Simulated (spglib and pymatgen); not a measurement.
The cell below is in an arbitrary setting: basis, origin, orientation and order of atoms are not standard.

```
CELL_PARAMETERS angstrom
     -3.24548    -1.47570    -5.48737
     -6.73469     7.49731    -4.82404
     -2.32165     4.93320    -4.54151
ATOMIC_POSITIONS crystal
  Dy 0.28440 0.65145 0.98946
  Dy 0.79856 0.15145 0.23238
  Nb 0.75716 0.15145 0.75308
  Nb 0.32580 0.65145 0.46876
  O  0.60512 0.69447 0.53445
  O  0.11818 0.73914 0.64739
  O  0.96478 0.06376 0.57445
  O  0.60512 0.60843 0.12375
  O  0.11818 0.56376 0.49775
  O  0.96478 0.23914 0.72409
  O  0.47784 0.10843 0.68739
  O  0.47784 0.19447 0.09809
```

**Question.** What is the symmetry of this crystal? Give space group, standard cell and sites.

**Answer.** Monoclinic, point group 2/m, Pearson symbol mS24; the primitive cell holds 12 atoms. Sites, in one of the equivalent choices of origin:

Space group C2/c (No. 15); a = 7.0959 Å, b = 10.9971 Å, c = 5.1117 Å, α = 90.00°, β = 131.80°, γ = 90.00°

| atom | site | symmetry | x | y | z |
|---|---|---|---|---|---|
| Dy | 4e | 2 | 0.0000 | 0.1285 | 0.7500 |
| Nb | 4e | 2 | 0.0000 | 0.3922 | 0.2500 |
| O | 8f | 1 | 0.2516 | 0.0318 | 0.2930 |
| O | 8f | 1 | 0.1625 | 0.2884 | 0.1623 |

Coordinates from mp-556639 of the Materials Project (computed, not measured). (spglib and pymatgen; tolerance 0.01 Å.)
